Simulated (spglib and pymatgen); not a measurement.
SmZn₅: hexagonal, a = 5.2903 Å, b = 5.2903 Å, c = 4.1966 Å, α = 90.00°, β = 90.00°, γ = 120.00°.

Problem. Compute d for (-2 -1 3) and (-1 1 3) and their interplanar angle.

Solution. d(-2 -1 3) = 1.088 Å, d(-1 1 3) = 1.338 Å, angle between normals 38.9°; both lie in the zone [-2 1 -1].

Problem. Give the spacings of the planes (0 -1 3) and (1 -2 2) and the angle between them.

Solution. d(0 -1 3) = 1.338 Å, d(1 -2 2) = 1.644 Å, angle between normals 25.0°; both lie in the zone [431].

Problem. Compute d for (-2 -1 3) and (1 1 -2) and their interplanar angle.

Solution. d(-2 -1 3) = 1.088 Å, d(1 1 -2) = 1.644 Å, angle between normals 173.2°; both lie in the zone [-1 -1 -1].

Coordinates from mp-567406 of the Materials Project (computed, not measured). By spglib and pymatgen, symprec 0.01 Å.
